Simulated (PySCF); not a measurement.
Gas-phase reaction: Ge3H8 + 2 N2H2 = 3 GeH4 + 4 N

Method: PySCF energies plus ideal-gas RRHO corrections (1 bar). † marks an energy on the PBE0/def2-TZVP geometry and frequencies; other levels use their own. MP2 and CCSD(T) freeze the core. 6-31G* has spherical d functions here. Open shells (unrestricted): N (multiplicity 4); the rest are closed-shell singlets. B3LYP is the form with VWN-RPA correlation. Ge: all electrons, no relativistic terms. MP2 isn't extrapolated to the basis-set limit. CCSD(T) isn't extrapolated to the basis-set limit.

```tsv
level	ΔH°(298 K), kJ
B3LYP/def2-TZVP†	[?]
CCSD(T)/def2-SVP†	1300
HF/6-31G*	405
MP2/def2-TZVPP†	1494
PBE/def2-SVP	1716
PBE0/def2-SVP†	[?]
PBE0/def2-TZVP	[?]
LDA/def2-TZVP†	[?]
```

Problem. What belongs in the gaps?

Solution. 
- B3LYP/def2-TZVP†, ΔH°(298 K), kJ: 1530
- PBE0/def2-SVP†, ΔH°(298 K), kJ: 1545
- PBE0/def2-TZVP, ΔH°(298 K), kJ: 1547
- LDA/def2-TZVP†, ΔH°(298 K), kJ: 1989
